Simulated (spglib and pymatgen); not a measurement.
## BPPbO5 structure problem

Space group P3₁21 (No. 152); a = b = 7.014 Å, c = 6.939 Å, α = β = 90.00°, γ = 120.00°

```tsv
atom	site	symmetry	x	y	z
B	3a	.2.	0.0981	0.0981	0.0000
P	3b	.2.	0.6000	0.6000	0.5000
Pb	3a	.2.	0.6105	0.6105	0.0000
O	6c	1	0.1390	0.5816	0.3088
O	3b	.2.	0.0426	0.0426	0.5000
O	6c	1	0.1458	0.3315	0.0380
```

Compute the powder pattern for Cu Kα radiation (λ = 1.54184 Å).

Simulated powder pattern, Cu Kα, λ = 1.54184 Å (kinematic, ideal powder, no thermal factors, no anomalous dispersion; the 30 strongest lines at most, above 1 %, up to 2θ = 90°):

```tsv
2θ (°)	I/Imax (%)	hkl
19.42	95	(1 0 -1 1)+(0 1 -1 1)
25.40	100	(1 1 -2 0)
28.52	9.3	(1 1 -2 1)
29.41	27	(2 0 -2 0)
29.65	90	(0 1 -1 2)+(1 0 -1 2)
32.17	26	(0 2 -2 1)+(2 0 -2 1)
36.43	11	(1 1 -2 2)
38.94	13	(0003)
39.24	14	(2 1 -3 0)
39.43	31	(2 0 -2 2)+(0 2 -2 2)
41.43	54	(2 1 -3 1)+(1 2 -3 1)
44.76	11	(3 0 -3 0)
46.73	8.1	(3 0 -3 1)+(0 3 -3 1)
47.07	26	(1 1 -2 3)
47.49	53	(1 2 -3 2)+(2 1 -3 2)
52.31	8.1	(0 3 -3 2)+(3 0 -3 2)
54.46	15	(3 1 -4 0)
55.06	12	(1 0 -1 4)+(0 1 -1 4)
56.18	9.0	(1 3 -4 1)+(3 1 -4 1)
59.02	9.6	(2 2 -4 2)
61.15	9.9	(3 1 -4 2)+(1 3 -4 2)
61.57	9.9	(0 2 -2 4)+(2 0 -2 4)
62.62	6.7	(0 4 -4 1)+(4 0 -4 1)
67.30	9.5	(4 0 -4 2)+(0 4 -4 2)
67.70	18	(2 1 -3 4)+(1 2 -3 4)
68.96	9.2	(1 3 -4 3)+(3 1 -4 3)
72.61	8.0	(4 1 -5 1)+(1 4 -5 1)
73.19	9.7	(3 2 -5 2)+(2 3 -5 2)
77.01	13	(1 4 -5 2)+(4 1 -5 2)
84.37	8.6	(4 2 -6 0)
```

Coordinates from mp-21266 of the Materials Project (computed, not measured). Worked out with spglib and pymatgen to 0.01 Å.
